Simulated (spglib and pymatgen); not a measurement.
CeMnSi in P4/nmm

Space group P4/nmm, origin choice 1 (No. 129); a = b = 4.240 Å, c = 6.952 Å, α = β = γ = 90.00°

```json
[
 {"atom": "Ce", "site": "2c", "symmetry": "4mm", "x": "0.0000", "y": "0.5000", "z": "0.3271"},
 {"atom": "Mn", "site": "2a", "symmetry": "-4m2", "x": "0.0000", "y": "0.0000", "z": "0.0000"},
 {"atom": "Si", "site": "2c", "symmetry": "4mm", "x": "0.5000", "y": "0.0000", "z": "0.2086"}
]
```

Problem. Expand the sites to the full conventional cell.

Solution. 6 atoms, in fractional coordinates:

```csv
atom,x,y,z
Ce,0.0000,0.5000,0.3271
Ce,0.5000,0.0000,0.6729
Mn,0.0000,0.0000,0.0000
Mn,0.5000,0.5000,0.0000
Si,0.0000,0.5000,0.7914
Si,0.5000,0.0000,0.2086
```

Coordinates from mp-505331 of the Materials Project (computed, not measured). Worked out with spglib and pymatgen to 0.01 Å.
